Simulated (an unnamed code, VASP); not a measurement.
# C (Diamond) in two plane-wave programs, part 2 of 3

One calculation is typed for both programs; each brings its own data sets and cutoff. How far apart do they land?

VASP 6.6.1 and the unnamed code.

So far: The structure; the unnamed code: zone-centre phonons, PBEsol.

## Step 3: VASP: zone-centre phonons, PBEsol

Level of this step: PBEsol; plane waves and PAW (C) (VASP).

The same cell, functional and mesh now go to VASP, with its own data sets and cutoff.

Lines of VASP's logs that name or quote its potential files are left out.

INCAR

```
SYSTEM = C
PREC = Accurate
ENCUT = 520
EDIFF = 1E-08
NELM = 100
ISMEAR = 0
SIGMA = 0.03
LREAL = .FALSE.
ALGO = Normal
GGA = PS
NBANDS = 10
LORBIT = 11
LWAVE = .FALSE.
LCHARG = .FALSE.
KPAR = 8
IBRION = 8
LEPSILON = .TRUE.
LPEAD = .TRUE.
ISIF = 2
```

POSCAR

```
C
1.0
    0.0000000000      1.7783247122      1.7783247122
    1.7783247122      0.0000000000      1.7783247122
    1.7783247122      1.7783247122      0.0000000000
C
2
Direct
    0.7500000000      0.7500000000      0.7500000000
    0.5000000000      0.5000000000      0.5000000000
```

KPOINTS

```
Automatic mesh
0
Gamma
14 14 14
0 0 0
```

Potentials, in the order of the species: C (PBE family, release 64).

Launch:

```
$ mpirun -np 8 vasp_std
```

Numbers of over 12 decimals in the logs are rounded to 6 here.

Log:

```text
[banner, memory and clock lines left out]
running    8 mpi-ranks, on    1 nodes
 distrk:  each k-point on    1 cores,    8 groups
 distr:  one band on    1 cores,    1 groups

 POSCAR found type information on POSCAR C
 POSCAR found :  1 types and       2 ions
|                                                                             |
|           W    W    AA    RRRRR   N    N  II  N    N   GGGG   !!!           |
|           W    W   A  A   R    R  NN   N  II  NN   N  G    G  !!!           |
|           W    W  A    A  R    R  N N  N  II  N N  N  G       !!!           |
|           W WW W  AAAAAA  RRRRR   N  N N  II  N  N N  G  GGG   !            |
|           WW  WW  A    A  R   R   N   NN  II  N   NN  G    G                |
|           W    W  A    A  R    R  N    N  II  N    N   GGGG   !!!           |
|                                                                             |
|     For optimal performance we recommend to set                             |
|       NCORE = 2 up to number-of-cores-per-socket                            |
|     NCORE specifies how many cores store one orbital (NPAR=cpu/NCORE).      |
|     This setting can greatly improve the performance of VASP for DFT.       |
|     The default, NCORE=1 might be grossly inefficient on modern             |
|     multi-core architectures or massively parallel machines. Do your        |
|     Unfortunately you need to use the default for GW and RPA                |
|     calculations (for HF NCORE is supported but not extensively tested      |
|     yet).                                                                   |
|                                                                             |

|                                                                             |
|               ----> ADVICE to this user running VASP <----                  |
|                                                                             |
|     You enforced a specific xc type in the INCAR file but a different       |
|     [... a line on the potential file left out ...]
|     I HOPE YOU KNOW WHAT YOU ARE DOING!                                     |
|                                                                             |

 LDA part: xc-table for (Slater+PW92), standard interpolation
 POSCAR, INCAR and KPOINTS ok, starting setup
 FFT: planning ... GRIDC
 FFT: planning ... GRID_SOFT
 FFT: planning ... GRID
 WAVECAR not read
 entering main loop
       N       E                     dE             d eps       ncg     rms          rms(c)
DAV:   1    -0.125118982270E+00   -0.12512E+00   -0.49488E+03  2220   0.772E+02
DAV:   2    -0.195820048644E+02   -0.19457E+02   -0.18854E+02  2894   0.129E+02
DAV:   3    -0.199289016015E+02   -0.34690E+00   -0.34607E+00  2466   0.137E+01
DAV:   4    -0.199295873312E+02   -0.68573E-03   -0.68569E-03  2290   0.705E-01
DAV:   5    -0.199295881073E+02   -0.77610E-06   -0.77607E-06  2360   0.237E-02    0.565E+00
DAV:   6    -0.194250647481E+02    0.50452E+00   -0.27753E-01  2172   0.388E+00    0.334E+00
DAV:   7    -0.192493299856E+02    0.17573E+00   -0.32914E-01  2252   0.427E+00    0.703E-01
DAV:   8    -0.192498377992E+02   -0.50781E-03   -0.68010E-03  2202   0.703E-01    0.286E-02
DAV:   9    -0.192498532569E+02   -0.15458E-04   -0.15542E-05  2528   0.378E-02    0.206E-02
DAV:  10    -0.192498609488E+02   -0.76919E-05   -0.33498E-06  2190   0.176E-02    0.419E-03
DAV:  11    -0.192498608092E+02    0.13962E-06   -0.68862E-08  2644   0.247E-03    0.466E-04
DAV:  12    -0.192498607942E+02    0.14945E-07   -0.25399E-09  1406   0.551E-04    0.871E-05
DAV:  13    -0.192498607953E+02   -0.10634E-08   -0.21561E-10  1096   0.130E-04
   1 F= -.19249861E+02 E0= -.19249861E+02  d E =-.205425E-19
 Linear response reoptimize wavefunctions to high precision
DAV:   1    -0.192498607964E+02   -0.11416E-08   -0.11849E-11  1206   0.348E-05
DAV:   2    -0.192498607964E+02    0.43769E-11   -0.88205E-13  1082   0.672E-06
 Linear response to external field (no local field effect), progress :
  Direction:   1
       N       E                     dE             d eps       ncg     rms          rms(c)
RMM:   1    -0.184526274179E+00   -0.18453E+00   -0.68641E-01  1248   0.227E+00
RMM:   2    -0.188619891939E+00   -0.40936E-02   -0.10164E-03  1248   0.260E-01
RMM:   3    -0.188623891783E+00   -0.39998E-05   -0.29586E-06  1244   0.106E-02
RMM:   4    -0.188623909651E+00   -0.17868E-07   -0.11475E-08  1099   0.683E-04
RMM:   5    -0.188623909718E+00   -0.67553E-10   -0.15348E-10   219   0.477E-05
 change of polarisation eV/A/(eV/A) component  1 :     0.377     0.170     0.048
 dielectric tensor                  component  1 :     7.069     2.727     0.776
 Linear response to external field (no local field effect), progress :
  Direction:   2
       N       E                     dE             d eps       ncg     rms          rms(c)
RMM:   1    -0.181494377942E+00   -0.18149E+00   -0.65729E-01  1248   0.230E+00
RMM:   2    -0.185495694899E+00   -0.40013E-02   -0.98395E-04  1248   0.262E-01
RMM:   3    -0.185499522982E+00   -0.38281E-05   -0.30597E-06  1244   0.105E-02
RMM:   4    -0.185499542431E+00   -0.19449E-07   -0.12394E-08  1109   0.727E-04
RMM:   5    -0.185499542491E+00   -0.60734E-10   -0.14799E-10   218   0.494E-05
 change of polarisation eV/A/(eV/A) component  2 :     0.170     0.371    -0.064
 dielectric tensor                  component  2 :     2.727     6.969    -1.024
 Linear response to external field (no local field effect), progress :
  Direction:   3
       N       E                     dE             d eps       ncg     rms          rms(c)
RMM:   1    -0.916970237448E-01   -0.91697E-01   -0.33033E-01  1226   0.169E+00
RMM:   2    -0.939087385534E-01   -0.22117E-02   -0.49737E-04  1248   0.183E-01
RMM:   3    -0.939106415370E-01   -0.19030E-05   -0.14274E-06  1246   0.782E-03
RMM:   4    -0.939106492603E-01   -0.77233E-08   -0.50446E-09  1067   0.531E-04
 change of polarisation eV/A/(eV/A) component  3 :     0.048    -0.064     0.188
 dielectric tensor                  component  3 :     0.776    -1.024     4.022
 Linear response to external field, progress :
  Direction:   1
       N       E                     dE             d eps       ncg     rms          rms(c)
RMM:   1    -0.152566899370E+00   -0.15257E+00   -0.55802E-01  2906   0.209E+00
RMM:   2    -0.155985337467E+00   -0.34184E-02   -0.83099E-04  2928   0.235E-01    0.704E-01
RMM:   3    -0.153729685394E+00    0.22557E-02   -0.75891E-04  7287   0.215E-01    0.410E-01
RMM:   4    -0.158994369344E+00   -0.52647E-02   -0.11261E-03  7968   0.267E-01    0.336E-02
RMM:   5    -0.159457473011E+00   -0.46310E-03   -0.12153E-05  7560   0.274E-02    0.359E-03
RMM:   6    -0.159474837193E+00   -0.17364E-04   -0.58946E-08  8072   0.228E-03    0.190E-03
RMM:   7    -0.159485814966E+00   -0.10978E-04   -0.30999E-08  7868   0.178E-03    0.120E-04
RMM:   8    -0.159486100946E+00   -0.28598E-06   -0.14699E-10  7074   0.669E-05    0.335E-05
RMM:   9    -0.159486051548E+00    0.49398E-07   -0.73403E-11  5143   0.419E-05    0.214E-06
 change of polarisation eV/A/(eV/A) component  1 :     0.301     0.092     0.035
 dielectric tensor                  component  1 :     5.843     1.487     0.561
 Linear response to external field, progress :
  Direction:   2
       N       E                     dE             d eps       ncg     rms          rms(c)
RMM:   1    -0.152572642755E+00   -0.15257E+00   -0.55799E-01  2906   0.209E+00
RMM:   2    -0.156016608266E+00   -0.34440E-02   -0.83268E-04  2928   0.235E-01    0.704E-01
RMM:   3    -0.153761347600E+00    0.22553E-02   -0.75889E-04  7289   0.215E-01    0.410E-01
RMM:   4    -0.159025730026E+00   -0.52644E-02   -0.11260E-03  7969   0.267E-01    0.336E-02
RMM:   5    -0.159488755877E+00   -0.46303E-03   -0.12142E-05  7561   0.274E-02    0.359E-03
RMM:   6    -0.159506186549E+00   -0.17431E-04   -0.58977E-08  8075   0.228E-03    0.190E-03
RMM:   7    -0.159517151971E+00   -0.10965E-04   -0.30873E-08  7874   0.178E-03    0.120E-04
RMM:   8    -0.159517440896E+00   -0.28892E-06   -0.89309E-11  7070   0.680E-05    0.335E-05
RMM:   9    -0.159517390459E+00    0.50436E-07   -0.11932E-11  5159   0.429E-05    0.213E-06
 change of polarisation eV/A/(eV/A) component  2 :     0.076     0.301     0.005
 dielectric tensor                  component  2 :     1.216     5.844     0.081
 Linear response to external field, progress :
  Direction:   3
       N       E                     dE             d eps       ncg     rms          rms(c)
RMM:   1    -0.152571848104E+00   -0.15257E+00   -0.55798E-01  2906   0.209E+00
RMM:   2    -0.156016060985E+00   -0.34442E-02   -0.83399E-04  2928   0.235E-01    0.704E-01
RMM:   3    -0.153760858356E+00    0.22552E-02   -0.75906E-04  7288   0.215E-01    0.410E-01
RMM:   4    -0.159025177962E+00   -0.52643E-02   -0.11260E-03  7967   0.267E-01    0.336E-02
RMM:   5    -0.159488247140E+00   -0.46307E-03   -0.12137E-05  7560   0.274E-02    0.360E-03
RMM:   6    -0.159505675004E+00   -0.17428E-04   -0.59060E-08  8078   0.228E-03    0.190E-03
RMM:   7    -0.159516642627E+00   -0.10968E-04   -0.30869E-08  7867   0.178E-03    0.120E-04
RMM:   8    -0.159516930267E+00   -0.28764E-06   -0.87518E-11  7074   0.680E-05    0.335E-05
RMM:   9    -0.159516880237E+00    0.50030E-07   -0.10794E-11  5156   0.429E-05    0.213E-06
 change of polarisation eV/A/(eV/A) component  3 :     0.016     0.062     0.301
 dielectric tensor                  component  3 :     0.253     1.000     5.844
 Linear response DOF=           1
 Linear response progress:
  Degree of freedom:   1/  1
       N       E                     dE             d eps       ncg     rms          rms(c)
RMM:   1    -0.119812212444E+00   -0.11981E+00   -0.18880E-02 20561   0.203E+00
RMM:   2    -0.110532569835E+00    0.92796E-02   -0.56173E-04 13059   0.383E-01    0.178E-01
RMM:   3    -0.110867693626E+00   -0.33512E-03   -0.50917E-05 12957   0.100E-01    0.979E-02
RMM:   4    -0.111591502209E+00   -0.72381E-03   -0.78006E-05 12894   0.105E-01    0.130E-02
RMM:   5    -0.111549651624E+00    0.41851E-04    0.13887E-05 13897   0.125E-02    0.101E-03
RMM:   6    -0.111549703796E+00   -0.52172E-07    0.11585E-06 13939   0.742E-04    0.496E-04
RMM:   7    -0.111546933867E+00    0.27699E-05    0.50710E-07 14230   0.405E-04    0.620E-05
RMM:   8    -0.111546947231E+00   -0.13364E-07   -0.38596E-08 14503   0.604E-05    0.894E-06
RMM:   9    -0.111546846528E+00    0.10070E-06   -0.13105E-08 14943   0.225E-05    0.251E-06
RMM:  10    -0.111546845699E+00    0.82891E-09    0.20937E-09 12793   0.146E-05    0.317E-07
 first order change of Fermi-energy   0.50110E-04
 force on displaced ion       1 direction 1 : -37.777   0.000   0.000
 Born effective charge ion    1 direction 1 :  -0.001   0.000   0.000
 Born effective charges drift removed
 Linear response finished
```

OUTCAR, selected parts (step 3):

```text
ion  position               nearest neighbor table
   1  0.750  0.750  0.750-   2 1.54   2 1.54   2 1.54   2 1.54
   2  0.500  0.500  0.500-   1 1.54   1 1.54   1 1.54   1 1.54

  LATTYP: Found a face centered cubic cell.
 ALAT       =     3.5566494244

 Subroutine GETGRP returns: Found 48 space group operations
 (whereof 24 operations were pure point group operations)

The static configuration has the point symmetry T_d .
 The point group associated with its full space group is O_h .

 Found    104 irreducible k-points:

   k-points           NKPTS =    104   k-points in BZ     NKDIM =    104   number of bands    NBANDS=     10

   dimension x,y,z NGX =    20 NGY =   20 NGZ =   20
   dimension x,y,z NGXF=    40 NGYF=   40 NGZF=   40

   ENCUT  =  520.0 eV  38.22 Ry    6.18 a.u.   4.68  4.68  4.68*2*pi/ulx,y,z

   NELECT =       8.0000    total number of electrons

 k-points in reciprocal lattice and weights: Automatic mesh
   0.00000000  0.00000000  0.00000000       0.000
   0.07142857  0.00000000  0.00000000       0.003
   0.14285714  0.00000000  0.00000000       0.003
   0.21428571  0.00000000  0.00000000       0.003
   0.28571429  0.00000000  0.00000000       0.003
   0.35714286  0.00000000  0.00000000       0.003
   0.42857143  0.00000000  0.00000000       0.003
   0.50000000  0.00000000  0.00000000       0.001
   0.07142857  0.07142857  0.00000000       0.002
[...]
-0.28571429  0.42857143  0.21428571       0.009
  -0.28571429  0.50000000  0.21428571       0.004

 average (electrostatic) potential at core
       1 -45.3588       2 -45.3588

  Total        0.0011430      0.0011430      0.0011430      0.0000000      0.0000000      0.0000000
  in kB        0.1628149      0.1628149      0.1628149      0.0000000      0.0000000      0.0000000
  external PRESSURE =       0.1628149 kB  Pullay stress =       0.0000000 kB

  energy-cutoff  :      520.00
  volume of cell :       11.25
      direct lattice vectors                 reciprocal lattice vectors
     0.000000000  1.778324712  1.778324712    -0.281163500  0.281163500  0.281163500
     1.778324712  0.000000000  1.778324712     0.281163500 -0.281163500  0.281163500
     1.778324712  1.778324712  0.000000000     0.281163500  0.281163500 -0.281163500

 POSITION                                       TOTAL-FORCE (eV/Angst)
 -----------------------------------------------------------------------------------
      2.66749      2.66749      2.66749         0.000000      0.000000      0.000000
      1.77832      1.77832      1.77832        -0.000000     -0.000000     -0.000000
 -----------------------------------------------------------------------------------
    total drift:                                0.000000     -0.000000      0.000000

 MACROSCOPIC STATIC DIELECTRIC TENSOR (including local field effects in DFT)
 ------------------------------------------------------
           5.843868    -0.000000     0.000000
           0.000000     5.843868     0.000000
           0.000000     0.000000     5.843868
 ------------------------------------------------------

 PIEZOELECTRIC TENSOR (including local field effects)  for field in x, y, z        (C/m^2)
          XX          YY          ZZ          XY          YZ          ZX
  --------------------------------------------------------------------------------
  x    -0.00000    -0.00000    -0.00000     0.00000     0.00000     0.00000
  y     0.00000     0.00000    -0.00000     0.00000     0.00000     0.00000
  z    -0.00000    -0.00000     0.00000     0.00000     0.00000     0.00000

 BORN EFFECTIVE CHARGES (including local field effects) (in |e|, cummulative output)
 ---------------------------------------------------------------------------------
 ion    1
    1    -0.00000     0.00000    -0.00000
    2     0.00000    -0.00000     0.00000
    3    -0.00000     0.00000     0.00000
 ion    2
    1     0.00000     0.00000     0.00000
    2    -0.00000     0.00000    -0.00000
    3     0.00000    -0.00000    -0.00000

 Eigenvectors and eigenvalues of the dynamical matrix
 ----------------------------------------------------

   1 f  =   39.209416 THz   246.360025 2PiTHz 1307.885332 cm-1   162.157041 meV
             X         Y         Z           dx          dy          dz
      2.667487  2.667487  2.667487     0.000000   -0.707107    0.000000
      1.778325  1.778325  1.778325     0.000000    0.707107    0.000000

   2 f  =   39.209416 THz   246.360025 2PiTHz 1307.885332 cm-1   162.157041 meV
             X         Y         Z           dx          dy          dz
      2.667487  2.667487  2.667487    -0.707107    0.000000    0.000000
      1.778325  1.778325  1.778325     0.707107    0.000000    0.000000

   3 f  =   39.209416 THz   246.360025 2PiTHz 1307.885332 cm-1   162.157041 meV
             X         Y         Z           dx          dy          dz
      2.667487  2.667487  2.667487     0.000000    0.000000   -0.707107
      1.778325  1.778325  1.778325     0.000000    0.000000    0.707107

   4 f  =    0.000000 THz     0.000000 2PiTHz    0.000000 cm-1     0.000000 meV
             X         Y         Z           dx          dy          dz
      2.667487  2.667487  2.667487     0.707107    0.000000    0.000000
      1.778325  1.778325  1.778325     0.707107    0.000000    0.000000

   5 f  =    0.000000 THz     0.000000 2PiTHz    0.000000 cm-1     0.000000 meV
             X         Y         Z           dx          dy          dz
      2.667487  2.667487  2.667487     0.000000    0.707107    0.000000
      1.778325  1.778325  1.778325     0.000000    0.707107    0.000000

   6 f  =    0.000000 THz     0.000000 2PiTHz    0.000000 cm-1     0.000000 meV
             X         Y         Z           dx          dy          dz
      2.667487  2.667487  2.667487     0.000000    0.000000    0.707107
      1.778325  1.778325  1.778325     0.000000    0.000000    0.707107

 MACROSCOPIC STATIC DIELECTRIC TENSOR IONIC CONTRIBUTION
 ------------------------------------------------------
           0.000000    -0.000000    -0.000000
          -0.000000     0.000000     0.000000
          -0.000000     0.000000     0.000000
 ------------------------------------------------------

 ELASTIC MODULI CONTR FROM IONIC RELAXATION (kBar)
 Direction    XX          YY          ZZ          XY          YZ          ZX
 --------------------------------------------------------------------------------
 XX          -0.0000     -0.0000     -0.0000      0.0000      0.0000     -0.0000
 YY          -0.0000     -0.0000     -0.0000      0.0000      0.0000      0.0000
 ZZ          -0.0000     -0.0000     -0.0000      0.0000      0.0000     -0.0000
 XY           0.0000      0.0000      0.0000    -59.4837      0.0000      0.0000
 YZ           0.0000      0.0000      0.0000      0.0000    -59.4837      0.0000
 ZX          -0.0000      0.0000     -0.0000      0.0000      0.0000    -59.4837
 --------------------------------------------------------------------------------

 PIEZOELECTRIC TENSOR IONIC CONTR  for field in x, y, z        (C/m^2)
          XX          YY          ZZ          XY          YZ          ZX
  --------------------------------------------------------------------------------
  x    -0.00000    -0.00000    -0.00000     0.00000     0.00000     0.00000
  y     0.00000     0.00000     0.00000    -0.00000    -0.00000     0.00000
  z     0.00000     0.00000    -0.00000    -0.00000     0.00000    -0.00000
```

The gap is read on the k-mesh alone, so it is an upper bound where the band edges lie off the mesh. Energies printed during the response cycles are not total energies of the cell.

## Step 4: Comparison

Known differences besides the PAW data sets themselves: the cutoff is 420 eV in the unnamed code and 520 eV in VASP; the unnamed code makes its cores anew for this functional, VASP keeps those of its PBE data sets; VASP leaves aspherical gradient terms in its spheres out (LASPH is not set), the unnamed code keeps them. Total energies have different zeros and are not compared.

The two programs side by side:

```csv
quantity,unnamed code,VASP,difference
ε∞ xx,5.87,5.84,+0.48 %
ε∞ yy,5.87,5.84,+0.48 %
ε∞ zz,5.87,5.84,+0.48 %
Born charge of C1 (mean of the diagonal) (e),0.00,0.00,0.00
mode 4 to 6 (cm⁻¹),1303.1,1307.9,-0.37 %
```

## Step 5: Further runs

An all-electron run, which needs no data sets, serves as referee.

```csv
run,difference in mode 4 to 6 (%)
as above,-0.37
The unnamed code's all-electron LAPW method,-0.38
```

The further unnamed-code run took 8.4 s on 4 threads of Intel Xeon Platinum 8488C (Sapphire Rapids), shared host.

(Part 2 of 3 ends here.)

[Lines on the potential files, build, host, timing and source positions are cut from VASP's logs without a mark.]

[Logs are printed without paths, hosts, clocks, repeated set-up lines and the standing remarks that a program may print on its own settings, such as how far it seeks lower states.]

[Hosts, paths, dates, database ids (printed as entryN), source tags and the programs' standing remarks are cut or masked in the printed files.]
